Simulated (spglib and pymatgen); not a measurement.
# Na₅Cu₃As₄HO₁₆ structure problem

Space group P-1 (No. 2); a = 5.393 Å, b = 8.658 Å, c = 9.474 Å, α = 63.70°, β = 89.38°, γ = 74.24°

```tsv
atom	site	symmetry	x	y	z
Na	2i	1	0.3404	0.3566	0.6368
Na	2i	1	0.2970	0.4518	0.2641
Na	1a	-1	0.0000	0.0000	0.0000
Cu	2i	1	0.8327	0.2530	0.2063
Cu	1f	-1	0.5000	0.0000	0.5000
H	1d	-1	0.5000	0.0000	0.0000
As	2i	1	0.7398	0.6891	0.0209
As	2i	1	0.0648	0.8242	0.4260
O	2i	1	0.0691	0.6688	0.0105
O	2i	1	0.2288	0.1997	0.5023
O	2i	1	0.7233	0.4972	0.1905
O	2i	1	0.4252	0.2577	0.1521
O	2i	1	0.0246	0.0089	0.2447
O	2i	1	0.2142	0.6357	0.4056
O	2i	1	0.7379	0.1613	0.4342
O	2i	1	0.3696	0.1507	0.9093
```

Primitive lattice vectors (Å):
```
5.3928  0.0000  0.0000
2.3519  8.3324  0.0000
0.1023  4.3322  8.4250
```

Task: Compute the reciprocal basis b1, b2, b3 (a_i·b_j = 2π δ_ij).

Result: rows in 1/Å:
```
 1.1651  -0.3289   0.1550
 0.0000   0.7541  -0.3878
 0.0000   0.0000   0.7458
```

Zone volume 0.6552 Å⁻³.

Task: How many irreducible k-points remain of a Γ-centred 5×3×3 mesh, with time reversal?

Result: 23 of 45.

The structure is the DFT-relaxed one (GGA, GGA+U or r2SCAN) of Materials Project entry mp-1210224. By spglib and pymatgen, symprec 0.01 Å.
